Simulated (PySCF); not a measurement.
AlClH₂S, SMILES [AlH]([SH])[Cl]. Heavy atoms are numbered as in [AlH:1]([Cl:2])[SH:4]. Hydrogens are named by the atom that carries them.

Coordinates come from a PBE0-D3(BJ)/def2-TZVP optimisation. Other conformers were not sampled.

Computed with PySCF with PBE0/pcSseg-2.

GIAO shieldings, no solvent; atoms alike by connectivity are averaged. δ = σ(ref) − σ: ³⁵Cl against HCl (σ = 943.3 ppm); ¹H against TMS (σ = 31.54 ppm); ³³S against H2S (σ = 711.3 ppm), references at their B3LYP-D3(BJ)/def2-TZVP geometries, non-relativistic (without spin–orbit terms, shifts of atoms bonded to Cl or Br come out too high).

```
nucleus     atoms  count  δ (ppm)
-------  --------  -----  -------
³⁵Cl          Cl2      1     55.6
¹H       H on Al1      1     5.37
¹H        H on S4      1     1.37
³³S       S4 (SH)      1     41.8
```
